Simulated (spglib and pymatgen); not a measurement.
## YbHgPb structure problem

Input:

```yaml
crystal:
  lattice:
    - [5.12482, 0.00000, 0.00000]
    - [-2.56241, 4.43822, 0.00000]
    - [0.00000, 0.00000, 7.38209]
  atoms:
    - { symbol: Yb, position: [0.00000, 0.00000, 0.50000] }
    - { symbol: Yb, position: [0.00000, 0.00000, 0.00000] }
    - { symbol: Hg, position: [0.66667, 0.33333, 0.75000] }
    - { symbol: Hg, position: [0.33333, 0.66667, 0.25000] }
    - { symbol: Pb, position: [0.33333, 0.66667, 0.75000] }
    - { symbol: Pb, position: [0.66667, 0.33333, 0.25000] }
```

Task: Find the space group, the conventional cell and the occupied Wyckoff positions.

Result: Hexagonal, point group 6/mmm, Pearson symbol hP6; the primitive cell holds 6 atoms. Sites, in one of the equivalent choices of origin:

Space group P6₃/mmc (No. 194); a = 5.125 Å, b = 5.125 Å, c = 7.382 Å, α = 90.00°, β = 90.00°, γ = 120.00°

| atom | site | symmetry | x | y | z |
|---|---|---|---|---|---|
| Yb | 2a | -3m. | 0.0000 | 0.0000 | 0.0000 |
| Hg | 2c | -6m2 | 0.3333 | 0.6667 | 0.2500 |
| Pb | 2d | -6m2 | 0.6667 | 0.3333 | 0.2500 |

Coordinates from mp-571493 of the Materials Project (computed, not measured). By spglib and pymatgen, symprec 0.01 Å.
